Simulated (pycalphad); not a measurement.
Computed with pycalphad from the COST 507 light-alloy database (1999), at 1 atm. These are 1990s assessments: newer ones move some temperatures and phases. Phase fractions are per mole of atoms.

Give the equilibrium state of Mn-6.01Ti (at.%) at 877 °C.

CBCC_A12, fraction 0.799, with 6.5 Ti at.%; CUB_A13, fraction 0.201, with 4.0 Ti at.%.

CBCC_A12 is α-Mn; CUB_A13 is β-Mn.
